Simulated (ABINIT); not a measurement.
ABINIT 10.0.3, DFT, PBE, plane waves, JTH v2.0 PBE PAW: SbPt (from the phase in space group 194, mp-2845), 4 atoms. Basis and mesh were picked for this test and aren't claimed converged.

```json
{
 "cell": "4.18, 4.18, 5.54 Å; 90, 90, 120°",
 "task": "scf",
 "ecut": "15 Ha",
 "pawecutdg": "30 Ha",
 "nband": "32",
 "k mesh (ngkpt)": "4×4×4",
 "shiftk": "0×0×0",
 "nstep": "100",
 "tolvrs": "1e-09",
 "occopt": "7",
 "tsmear": "0.002 Ha",
 "prtwf": "0",
 "prtden": "0",
 "paral_kgb": "1",
 "ranks over k-points and spins (np_spkpt)": "2",
 "ranks over bands (npband)": "1",
 "ranks over FFT planes (npfft)": "1",
 "bands a rank in one block (bandpp)": "32",
 "wfoptalg": "114",
 "nline": "4 (default)",
 "dielng": "1.07748 (default)",
 "kptopt": "1 (default)",
 "k-points after symmetry": "12",
 "bands": "32",
 "symmetry_operations": "24"
}
```

Settings of this run: diemac = 12, iscf = 17, npulayit = 7, iprcel = 0, diemix = 0.2; 2 ranks.

```tsv
iteration	deltaE (Ha)	residm	nres2
1	-2.193E+02	5.487E-04	3.791E+00
2	6.485E-03	1.026E-05	1.649E+00
3	3.410E-03	2.074E-06	2.677E-01
4	1.189E-03	6.803E-07	1.113E-02
5	1.405E-05	1.798E-07	3.965E-03
6	-2.552E-05	3.282E-08	8.320E-04
7	-6.324E-07	1.029E-07	2.951E-04
8	1.012E-06	3.652E-09	3.819E-05
9	-1.418E-06	1.213E-08	1.520E-05
10	-1.868E-07	4.375E-09	4.359E-06
11	-8.652E-08	5.631E-10	9.884E-07
12	-5.923E-08	5.246E-10	6.116E-07
13	-3.808E-08	9.784E-11	3.777E-07
14	-2.364E-08	1.643E-10	2.361E-07
15	-1.582E-08	1.346E-11	1.519E-07
16	-1.003E-08	1.992E-11	9.767E-08
17	-6.487E-09	2.542E-12	6.299E-08
18	-4.499E-09	2.524E-12	3.961E-08
19	-2.594E-09	2.360E-13	2.547E-08
20	-1.716E-09	2.722E-13	1.643E-08
21	-1.033E-09	1.263E-14	1.055E-08
22	-6.463E-10	4.685E-15	6.786E-09
23	-4.533E-10	1.579E-15	4.350E-09
24	-3.585E-10	3.629E-15	2.748E-09
25	-1.794E-10	1.308E-16	1.768E-09
26	-1.361E-10	5.498E-18	1.127E-09
27	-7.330E-11	9.438E-19	7.258E-10
```

It converged after 27 SCF iterations.

Problem. Which change of one setting makes this cycle converge in far fewer steps?

Solution. This is not unique; one that fits is diemix = 0.7 (default) (11 SCF iterations) or diemix = 0.4 (13 SCF iterations), all else kept. The first change moves the result by: energy under 0.001 meV/atom, pressure equal as printed. Counts are of single runs.
